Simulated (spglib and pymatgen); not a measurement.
```cif
data_Cu8Ho6Sn8
_chemical_formula_sum 'Ho6 Cu8 Sn8'
_space_group_name_H-M_alt 'Immm'
_space_group_IT_number 71
_space_group_name_Hall '-I 2 2'
_cell_length_a 4.42173
_cell_length_b 6.91046
_cell_length_c 14.58548
_cell_angle_alpha 90.000
_cell_angle_beta 90.000
_cell_angle_gamma 90.000
loop_
_space_group_symop_operation_xyz
  'x, y, z'
  '-x, -y, -z'
  '-x, -y, z'
  'x, y, -z'
  'x, -y, -z'
  '-x, y, z'
  '-x, y, -z'
  'x, -y, z'
  'x+1/2, y+1/2, z+1/2'
  '-x+1/2, -y+1/2, -z+1/2'
  '-x+1/2, -y+1/2, z+1/2'
  'x+1/2, y+1/2, -z+1/2'
  'x+1/2, -y+1/2, -z+1/2'
  '-x+1/2, y+1/2, z+1/2'
  '-x+1/2, y+1/2, -z+1/2'
  'x+1/2, -y+1/2, z+1/2'
loop_
_atom_site_label
_atom_site_type_symbol
_atom_site_symmetry_multiplicity
_atom_site_Wyckoff_symbol
_atom_site_fract_x
_atom_site_fract_y
_atom_site_fract_z
_atom_site_occupancy
Ho1 Ho 2 a 0.00000 0.00000 0.00000 1
Ho2 Ho 4 j 0.00000 0.50000 0.13147 1
Cu1 Cu 8 l 0.00000 0.31131 0.32870 1
Sn1 Sn 4 i 0.00000 0.00000 0.21602 1
Sn2 Sn 4 h 0.00000 0.20296 0.50000 1
```

Problem. How many optical modes are there at Γ, of which symmetry, and which show in IR and Raman spectra?

Solution. Point group mmm, 11 atoms in the primitive cell, 33 modes. Γ = 5Ag + 2B1g + 3B2g + 5B3g + Au + 6B1u + 6B2u + 5B3u. Acoustic: B1u + B2u + B3u. IR active: 5B1u + 5B2u + 4B3u. Raman active: 5Ag + 2B1g + 3B2g + 5B3g. Silent: Au. (Labels as in phonopy's character tables, standard setting.)

Problem. State what symmetry allows for the dielectric, piezoelectric and elastic tensors.

Solution. Point group: mmm
Centre of inversion: yes
Chiral (Sohncke) group: no
Spontaneous polarisation: forbidden
Dielectric tensor: 3 independent; non-zero ε11, ε22, ε33
Piezoelectric tensor: all zero
Elastic tensor: 9 independent; non-zero C11, C12, C13, C22, C23, C33, C44, C55, C66

(Cartesian frame: a along x, b in the xy plane; Voigt indices.)

Structure: Materials Project mp-1101850, relaxed with DFT. (spglib and pymatgen; tolerance 0.01 Å.)
